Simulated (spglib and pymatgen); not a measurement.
## NaTiFeO4 in Pnma

Space group Pnma (No. 62); a = 9.135 Å, b = 2.972 Å, c = 11.328 Å, α = β = γ = 90.00°

```tsv
atom	site	symmetry	x	y	z
Na	4c	.m.	0.1111	0.2500	0.6097
Ti	4c	.m.	0.2249	0.7500	0.3398
Fe	4c	.m.	0.0167	0.2500	0.1180
O	4c	.m.	0.1247	0.7500	0.1896
O	4c	.m.	0.1171	0.2500	0.4061
O	4c	.m.	0.1149	0.2500	0.9597
O	4c	.m.	0.3499	0.2500	0.2698
```

All O atoms are moved by 0.15 Å along [110], the rest is kept.

### Question
What space group results, and how do the sites split?

### Answer
Monoclinic, point group m (order 2, from 8), Pearson symbol mP28. Geometry alone; nothing is said of energy. Sites in one of the equivalent settings:

Space group Pc (No. 7); a = 2.972 Å, b = 11.328 Å, c = 9.135 Å, α = β = γ = 90.00°

```json
[
 {"atom": "Na", "site": "2a", "symmetry": "1", "x": "0.2500", "y": "0.1403", "z": "0.1111"},
 {"atom": "Na", "site": "2a", "symmetry": "1", "x": "0.7500", "y": "0.6403", "z": "0.3889"},
 {"atom": "Ti", "site": "2a", "symmetry": "1", "x": "0.2500", "y": "0.0898", "z": "0.7751"},
 {"atom": "Ti", "site": "2a", "symmetry": "1", "x": "0.7500", "y": "0.4102", "z": "0.2249"},
 {"atom": "Fe", "site": "2a", "symmetry": "1", "x": "0.2500", "y": "0.6320", "z": "0.0167"},
 {"atom": "Fe", "site": "2a", "symmetry": "1", "x": "0.7500", "y": "0.1320", "z": "0.4833"},
 {"atom": "O", "site": "2a", "symmetry": "1", "x": "0.2344", "y": "0.0604", "z": "0.3597"},
 {"atom": "O", "site": "2a", "symmetry": "1", "x": "0.7344", "y": "0.5604", "z": "0.1091"},
 {"atom": "O", "site": "2a", "symmetry": "1", "x": "0.2344", "y": "0.3439", "z": "0.1015"},
 {"atom": "O", "site": "2a", "symmetry": "1", "x": "0.7344", "y": "0.1561", "z": "0.8673"},
 {"atom": "O", "site": "2a", "symmetry": "1", "x": "0.7344", "y": "0.2903", "z": "0.3695"},
 {"atom": "O", "site": "2a", "symmetry": "1", "x": "0.2344", "y": "0.2097", "z": "0.5993"},
 {"atom": "O", "site": "2a", "symmetry": "1", "x": "0.7344", "y": "0.0198", "z": "0.6345"},
 {"atom": "O", "site": "2a", "symmetry": "1", "x": "0.2344", "y": "0.4802", "z": "0.3343"}
]
```

The structure is the DFT-relaxed one (GGA, GGA+U or r2SCAN) of Materials Project entry mp-648745. (spglib and pymatgen; tolerance 0.01 Å.)
